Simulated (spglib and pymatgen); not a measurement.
```yaml
crystal:
  lattice:
    - [3.18463, 0.00000, 0.00000]
    - [-1.59231, 2.75797, 0.00000]
    - [0.00000, 0.00000, 34.70023]
  atoms:
    - { symbol: Mo, position: [0.00000, 0.00000, 0.28160] }
    - { symbol: W, position: [0.66667, 0.33333, 0.09400] }
    - { symbol: W, position: [0.66667, 0.33333, 0.46990] }
    - { symbol: W, position: [0.00000, 0.00000, 0.65740] }
    - { symbol: S, position: [0.66667, 0.33333, 0.32630] }
    - { symbol: S, position: [0.66667, 0.33333, 0.70230] }
    - { symbol: S, position: [0.00000, 0.00000, 0.04910] }
    - { symbol: S, position: [0.00000, 0.00000, 0.42500] }
    - { symbol: S, position: [0.00000, 0.00000, 0.13900] }
    - { symbol: S, position: [0.00000, 0.00000, 0.51480] }
    - { symbol: S, position: [0.66667, 0.33333, 0.23690] }
    - { symbol: S, position: [0.66667, 0.33333, 0.61240] }
```

### Question
Give the reciprocal lattice vectors (with 2π) and the volume of the Brillouin zone.

### Answer
rows in 1/Å:
```
1.9730  1.1391  0.0000
0.0000  2.2782  0.0000
0.0000  0.0000  0.1811
```

Zone volume 0.8139 Å⁻³.

### Question
Reduce the Γ-centred 12×12×1 Monkhorst–Pack mesh by symmetry and time reversal: how many points are left?

### Answer
19 of 144.

Structure: Materials Project mp-1029246, relaxed with DFT. By spglib and pymatgen, symprec 0.01 Å.
